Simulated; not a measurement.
Input:

Input for the program:
```yaml
crystal:
  periodic: [false, false, false]
  atoms:
    - {symbol: C, position_ang: [1.47753596, 0.06618898, -0.02846676]}
    - {symbol: C, position_ang: [0.01914581, 0.15245231, 0.07961196]}
    - {symbol: C, position_ang: [-1.07982403, 0.72914026, 0.46178319]}
    - {symbol: C, position_ang: [-1.24915871, -0.56349929, -0.28722174]}
    - {symbol: H, position_ang: [1.83180369, -0.84573236, 0.45378056]}
    - {symbol: H, position_ang: [1.77048787, 0.02227143, -1.07810907]}
    - {symbol: H, position_ang: [1.95299447, 0.92618549, 0.44042288]}
    - {symbol: H, position_ang: [-1.60164351, 1.51750473, 0.94397329]}
    - {symbol: H, position_ang: [-1.53662955, -1.46273046, 0.24930000]}
    - {symbol: H, position_ang: [-1.60051342, -0.54817163, -1.31457406]}
basis:
  gaussian:
    orbitals: def2-TZVP
hamiltonian:
  xc: b3lyp
  dispersion: d3bj
relax: {f_tol: 0.002, max_steps: 150}
```

What final total energy does it print?

-156.01640 Eh (B3LYP-D3(BJ)/def2-TZVP). The basis has 160 functions. The run takes very roughly 60 core-seconds.
